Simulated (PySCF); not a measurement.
Gas-phase reaction: 4 CH3SiH + CH2F2 + C3H8 = 4 CH3SiH2 + 2 CH2CHF

Computed with PySCF and rigid-rotor harmonic-oscillator thermochemistry at 1 bar. † marks an energy on the PBE0/def2-TZVP geometry and frequencies; other levels use their own. CCSD(T) freezes the core. 6-31G* has spherical d functions here. Open shells (unrestricted): CH3SiH2 (multiplicity 2); the rest are closed-shell singlets. B3LYP is the form with VWN-RPA correlation. CH3SiH, CH3SiH2: computed as isolated molecules; such fragments, hydroxides, amides, oligomers or adducts are transient or little studied in the gas. CCSD(T) isn't extrapolated to the basis-set limit.

```json
[
 {"level": "B3LYP/def2-TZVP†", "ΔH°(298 K), kJ": "-27"},
 {"level": "CCSD(T)/def2-TZVPP†", "ΔH°(298 K), kJ": "7"},
 {"level": "HF/6-31G*", "ΔH°(298 K), kJ": "(withheld)"},
 {"level": "HF/def2-TZVP†", "ΔH°(298 K), kJ": "(withheld)"},
 {"level": "ωB97X-V/def2-TZVP†", "ΔH°(298 K), kJ": "-8"}
]
```

Problem. Complete the blanks.

Solution. 
- HF/6-31G*, ΔH°(298 K), kJ: -94
- HF/def2-TZVP†, ΔH°(298 K), kJ: -150
